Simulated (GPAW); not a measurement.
GPAW 25.7.0, DFT, PBE, plane waves, PAW datasets of gpaw-data 1.0.1: Te2W, atoms displaced (from the phase in space group 194, mp-1019322) (Te4W2), 6 atoms. Basis and mesh were picked for this test and aren't claimed converged.

```
Property                                                                 Value
-------------------------------------------  ---------------------------------
cell                                         3.56, 3.56, 14.85 Å; 90, 90, 120°
distance to the nearest atom                                    2.66 to 2.72 Å
task                                                                       scf
mode.name                                                                   pw
mode.ecut                                                               350 eV
xc                                                                         PBE
k mesh                                                                   6×6×1
kpts.gamma                                                                true
occupations.name                                                   fermi-dirac
occupations.width                                                      0.02 eV
convergence.density (electrons an electron)                              1e-05
maxiter                                                                    150
parallel.kpt                                                                 2
parallel.band                                                                1
parallel.domain                                                              1
parallel.sl_auto                                                         false
parallel.augment_grids                                                    true
eigensolver.name                                                 dav (default)
eigensolver.niter                                                  2 (default)
mixer.method                                                separate (default)
convergence.eigenstates (eV² an electron)                      4e-08 (default)
convergence.energy (eV an electron)                           0.0005 (default)
k-points after symmetry                                                     20
bands                                                                       36
electrons                                                                   52
plane waves                                                               2481
coarse grid                                                           16*16*70
symmetry operations                                                          1
```

One run each.

All on 2 ranks. Base settings, kept where nothing else is said: mixer.beta = 0.05 (default), mixer.nmaxold = 5 (default), mixer.weight = 50 (default), mixer.backend = pulay (default). The settings tried:
- mixer.beta = 0.6, mixer.nmaxold = 8, mixer.weight = 1
- mixer.beta = 0.1, mixer.nmaxold = 10
- mixer.beta = 0.2, mixer.backend = broyden
- mixer.beta = 0.1, mixer.nmaxold = 3, mixer.weight = 1
- mixer.nmaxold = 16, mixer.weight = 100
- the base settings
- mixer.beta = 0.02, mixer.weight = 100
- mixer.beta = 0.2
- mixer.backend = fft
- mixer.beta = 0.4, mixer.nmaxold = 8, mixer.weight = 1
- mixer.beta = 0.3, mixer.nmaxold = 3, mixer.weight = 1
- mixer.beta = 0.1, mixer.nmaxold = 1
- mixer.beta = 0.1
- mixer.beta = 0.4, mixer.nmaxold = 8, mixer.backend = broyden

Question: Name the extremes by SCF iterations: fewest, most, and any that don't converge.

Answer: Fewest SCF iterations, with those close behind: mixer.beta = 0.4, mixer.nmaxold = 8, mixer.weight = 1 (14); mixer.beta = 0.6, mixer.nmaxold = 8, mixer.weight = 1 (14); mixer.beta = 0.1, mixer.nmaxold = 10 (16); mixer.beta = 0.2 (17). Most among those that reach the base run's result: mixer.beta = 0.1, mixer.nmaxold = 1 (84). All converged.

```json
[
 {"setting": "mixer.beta = 0.4, mixer.nmaxold = 8, mixer.weight = 1", "SCF iterations": "14", "end": "converged"},
 {"setting": "mixer.beta = 0.6, mixer.nmaxold = 8, mixer.weight = 1", "SCF iterations": "14", "end": "converged"},
 {"setting": "mixer.beta = 0.1, mixer.nmaxold = 10", "SCF iterations": "16", "end": "converged"},
 {"setting": "mixer.beta = 0.2", "SCF iterations": "17", "end": "converged"},
 {"setting": "mixer.beta = 0.1", "SCF iterations": "18", "end": "converged"},
 {"setting": "mixer.beta = 0.2, mixer.backend = broyden", "SCF iterations": "19", "end": "converged"},
 {"setting": "mixer.nmaxold = 16, mixer.weight = 100", "SCF iterations": "20", "end": "converged"},
 {"setting": "mixer.beta = 0.4, mixer.nmaxold = 8, mixer.backend = broyden", "SCF iterations": "23", "end": "converged"},
 {"setting": "the base settings", "SCF iterations": "24", "end": "converged"},
 {"setting": "mixer.backend = fft", "SCF iterations": "24", "end": "converged"},
 {"setting": "mixer.beta = 0.1, mixer.nmaxold = 3, mixer.weight = 1", "SCF iterations": "29", "end": "converged"},
 {"setting": "mixer.beta = 0.3, mixer.nmaxold = 3, mixer.weight = 1", "SCF iterations": "30", "end": "converged"},
 {"setting": "mixer.beta = 0.02, mixer.weight = 100", "SCF iterations": "40", "end": "converged"},
 {"setting": "mixer.beta = 0.1, mixer.nmaxold = 1", "SCF iterations": "84", "end": "converged"}
]
```
